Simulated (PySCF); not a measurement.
PySCF input:

```python
from pyscf import gto, scf, dft

mol = gto.M(
    atom='''
    Al    0.00000000    0.00000000    0.00000000
    Cl   -0.00000000   -0.00000000   -2.00327058
    Cl    0.00000000    0.00000000    2.00327058
    ''',
    basis='def2-tzvpd',
    charge=1,
    spin=0,
    verbose=4,
)

mf = dft.RKS(mol, xc='tpss').density_fit(auxbasis='def2-universal-jkfit')
mf.grids.level = 3
mf.conv_tol = 1e-9
mf.max_cycle = 100
mf.max_memory = 1500
mf.kernel()
if not mf.converged:
    mf = mf.newton()
    mf.kernel(mf.make_rdm1())
mf.analyze()
```

### Question
What final total energy does it print?

### Answer
-1162.73691 Eh (TPSS/def2-TZVPD).
